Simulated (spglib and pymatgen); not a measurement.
## Ce3(Si3Pd10)2: one structure

Space group Fm-3m (No. 225); a = b = c = 12.3210 Å, α = β = γ = 90.00°

```
atom  site  symmetry       x       y       z
----  ----  --------  ------  ------  ------
Ce      4a      m-3m  0.0000  0.0000  0.0000
Ce      8c      -43m  0.2500  0.2500  0.2500
Si     24e      4m.m  0.0000  0.0000  0.2674
Pd     32f       .3m  0.3851  0.3851  0.3851
Pd     48h      m.m2  0.0000  0.1732  0.1732
```

Primitive lattice vectors (Å):
```
0.0000  6.1605  6.1605
6.1605  0.0000  6.1605
6.1605  6.1605  0.0000
```

### Question
Give the reciprocal lattice vectors (with 2π) and the volume of the Brillouin zone.

### Answer
rows in 1/Å:
```
-0.5100   0.5100   0.5100
 0.5100  -0.5100   0.5100
 0.5100   0.5100  -0.5100
```

Zone volume 0.5305 Å⁻³.

### Question
Reduce the Γ-centred 4×4×4 Monkhorst–Pack mesh by symmetry and time reversal: how many points are left?

### Answer
8 of 64.

### Question
Give a standard band path and its points in this reciprocal basis.

### Answer
One answer among several that fit: the path of Hinuma et al. (seekpath, lattice type cF2): Γ–X, X–U, K–Γ, Γ–L, L–W, W–X.

| point | k1 | k2 | k3 |
|---|---|---|---|
| Γ | 0.0000 | 0.0000 | 0.0000 |
| X | 0.5000 | 0.0000 | 0.5000 |
| U | 0.6250 | 0.2500 | 0.6250 |
| K | 0.3750 | 0.3750 | 0.7500 |
| L | 0.5000 | 0.5000 | 0.5000 |
| W | 0.5000 | 0.2500 | 0.7500 |

The structure is the DFT-relaxed one (GGA, GGA+U or r2SCAN) of Materials Project entry mp-1192814. By spglib and pymatgen, symprec 0.01 Å.
